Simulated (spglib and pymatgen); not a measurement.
**Ti2Si6W in C222**

Space group C222 (No. 21); a = 4.6886 Å, b = 8.1155 Å, c = 6.4840 Å, α = β = γ = 90.00°

```csv
atom,site,symmetry,x,y,z
Ti,4k,..2,0.2500,0.2500,0.3326
Si,4g,.2.,0.0000,0.1652,0.0000
Si,8l,1,0.2359,0.0801,0.6665
W,2b,222,0.0000,0.5000,0.0000
```

Generate every atomic position in the conventional cell.

18 atoms, in fractional coordinates:

| atom | x | y | z |
|---|---|---|---|
| Ti | 0.2500 | 0.2500 | 0.3326 |
| Ti | 0.2500 | 0.7500 | 0.6674 |
| Ti | 0.7500 | 0.2500 | 0.6674 |
| Ti | 0.7500 | 0.7500 | 0.3326 |
| Si | 0.0000 | 0.1652 | 0.0000 |
| Si | 0.0000 | 0.8348 | 0.0000 |
| Si | 0.5000 | 0.3348 | 0.0000 |
| Si | 0.5000 | 0.6652 | 0.0000 |
| Si | 0.2359 | 0.0801 | 0.6665 |
| Si | 0.2359 | 0.9199 | 0.3335 |
| Si | 0.2641 | 0.4199 | 0.6665 |
| Si | 0.2641 | 0.5801 | 0.3335 |
| Si | 0.7359 | 0.4199 | 0.3335 |
| Si | 0.7359 | 0.5801 | 0.6665 |
| Si | 0.7641 | 0.0801 | 0.3335 |
| Si | 0.7641 | 0.9199 | 0.6665 |
| W | 0.0000 | 0.5000 | 0.0000 |
| W | 0.5000 | 0.0000 | 0.0000 |

Coordinates from mp-1217077 of the Materials Project (computed, not measured). Worked out with spglib and pymatgen to 0.01 Å.
